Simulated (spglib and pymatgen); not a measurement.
Space group Cmcm (No. 63); a = 4.1546 Å, b = 10.2607 Å, c = 3.7443 Å, α = β = γ = 90.00°

| atom | site | symmetry | x | y | z |
|---|---|---|---|---|---|
| Lu | 4c | m2m | 0.0000 | 0.1407 | 0.2500 |
| Si | 4c | m2m | 0.0000 | 0.4216 | 0.2500 |

The cell is strained by -3 % along [111]; perpendicular directions and fractional coordinates are kept.

Question: Give the symmetry of the changed crystal and its independent sites.

Answer: Triclinic, point group -1 (order 2, from 8), Pearson symbol aP4. (No energy is implied.) Sites in one of the equivalent settings:

Space group P-1 (No. 2); a = 3.7330 Å, b = 4.1390 Å, c = 5.3862 Å, α = 68.49°, β = 88.94°, γ = 89.61°

```
atom  site  symmetry       x       y       z
----  ----  --------  ------  ------  ------
Lu      2i         1  0.2500  0.1407  0.7186
Si      2i         1  0.2500  0.4216  0.1568
```

The structure is the DFT-relaxed one (GGA, GGA+U or r2SCAN) of Materials Project entry mp-1001612. Analysis: spglib and pymatgen, 0.01 Å.
